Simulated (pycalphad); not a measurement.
CALPHAD calculation (pycalphad, COST 507 light-alloy database (1999)), 1 atm. The data set is of 1999 and partly superseded. Phase fractions are per mole of atoms.

Question: Give the equilibrium state of Al-2.83Li-2.48Cu (at.%) at 660 K.

Answer: fcc, fraction 0.933, with 2.3 Li, 0.43 Cu at.%; ALCULI_TB, fraction 0.057, with 8.0 Li, 32.0 Cu at.%; ALCULI_T1, fraction 0.010, with 25.0 Li, 25.0 Cu at.%.

Question: Give the equilibrium state of Al-2.83Li-2.48Cu (at.%) at 680 K.

Answer: fcc, fraction 0.938, with 2.5 Li, 0.54 Cu at.%; ALCULI_TB, fraction 0.062, with 8.0 Li, 32.0 Cu at.%.

Database names, with the compositions (at.%) that they take in these runs: ALCULI_TB: Al 60 Cu 32 Li 8; ALCULI_T1: Al 50 Li 25 Cu 25.
